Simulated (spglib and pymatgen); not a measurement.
LaGaO3 in R3c

Space group R3c, hexagonal axes (No. 161); a = b = 5.5954 Å, c = 13.4645 Å, α = β = 90.00°, γ = 120.00°

| atom | site | symmetry | x | y | z |
|---|---|---|---|---|---|
| La | 6a | 3. | 0.0000 | 0.0000 | 0.2482 |
| Ga | 6a | 3. | 0.0000 | 0.0000 | 0.4964 |
| O | 18b | 1 | 0.2374 | 0.3352 | 0.0778 |

### Question
Describe the stacking of atomic layers parallel to (110) and the surface mesh of an ideal cut.

### Answer
Surface mesh 5.530 Å × 7.867 Å, angle 91.0°, area 43.50 Å². The stacking repeats (up to a lateral shift) every 2.798 Å. Layers (atoms within 0.1 Å grouped), per mesh:

```csv
layer,height (Å),atoms,formal charge,gap to next (Å)
1,0.01,O2,-4,0.39
2,0.40,O2,-4,0.81
3,1.21,O,-2,0.39
4,1.60,Ga2 La2,+12,0.39
5,1.99,O,-2,0.81
```

With formal charges La +3, Ga +3, O -2: the layers are charged, but a repeat unit that starts at layer 2 has no dipole, Tasker type II (non-polar for that cut).

Structure: Materials Project mp-1078871, relaxed with DFT. Analysis: spglib and pymatgen, 0.01 Å.
